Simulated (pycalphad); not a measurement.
Effect of Al content in Ti-Al

All values are pycalphad results on the COST 507 light-alloy database (1999) (1 atm), not direct measurements. The data set is of 1999 and partly superseded. Phase fractions are per mole of atoms. Diffusion is slow at the low end, where real alloys seldom reach equilibrium.

| alloy | liquidus (°C) | first solid | solidus (°C) | phases at 747 °C |
|---|---|---|---|---|
| Ti-0.71Al (at.%) | 1670 | BCC_A2 | 1670 | HCP_A3 1.00 |
| Ti-0.94Al (at.%) | 1671 | BCC_A2 | 1671 | HCP_A3 1.00 |
| Ti-1.41Al (at.%) | ___ | BCC_A2 | ___ | HCP_A3 1.00 |
| Ti-2.82Al (at.%) | 1678 | BCC_A2 | 1676 | HCP_A3 1.00 |
| Ti-3.76Al (at.%) | 1681 | BCC_A2 | 1679 | HCP_A3 1.00 |

Question: Fill in the missing entries.

Answer: 
- Ti-1.41Al (at.%), liquidus (°C): 1673
- Ti-1.41Al (at.%), solidus (°C): 1672

BCC_A2 is bcc; HCP_A3 is hcp.
